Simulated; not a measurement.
G0W0 rungs for SiGeH2 (chair-type functionalised monolayer).

The cell holds 4 atoms: 1 Si, 1 Ge and 2 H. Its edges and angles: a = 3.973 Å, b = 3.973 Å, c = 30.700 Å, α = 90.0°, β = 90.0°, γ = 120.0°. Vacuum lies along c.

```
Si Ge H
1.0
     3.97282    0.00000    0.00000
    -1.98641    3.44056    0.00000
     0.00000    0.00000   30.70000
Si Ge H
1 1 2
Direct
  0.33333 0.66667 0.51258
  0.66667 0.33333 0.48903
  0.33333 0.66667 0.56146
  0.66667 0.33333 0.43854
```

The structure was relaxed with PBE. The runs that relaxed it are not among those shown.

Runs so far (start PBE, PAW set soft_1 files, 6×6×1 mesh). Times are wall times on 4 threads of AMD EPYC 9R45, shared host, good to a factor of about two.

```csv
bands summed,cutoff (eV),gap on the mesh (eV),time
143,27,2.942,10 s
388,54,3.095,47 s
823,90,3.147,3.6 min
```

What should the next rung give, with 1504 bands and screening to 135 eV, and where is the limit?

The error falls about as one over the bands when the cutoff rises with them. A line through the two highest rungs given predicts 3.167 eV; the run gave 3.147 eV, a miss of 0.020 eV, so the law fails here: the steps don't follow it yet. The two highest rungs put the limit near 3.148 eV, the pair below near 3.192 eV; neither can be trusted until a further rung is run.

Gaps are over the mesh's points; an edge off the mesh would be missed. Limits: not at the basis limit; coarse mesh for a sheet; no spin-orbit coupling.

[Paths, hosts, dates, memory and timing lines, banners, echoed tables and standing remarks are left out of the program output.]

[Logs are printed without paths, hosts, clocks, repeated set-up lines and the standing remarks that a program may print on its own settings, such as how far it seeks lower states.]

[Runs of the session that timed out or met a known fault of the program may be left out.]

[Cells called generated may have been cut or substituted from an entry of the Crystallography Open Database or the Materials Project.]

[Hosts, paths, dates, database ids (printed as entryN), source tags and the programs' standing remarks are cut or masked in the printed files.]
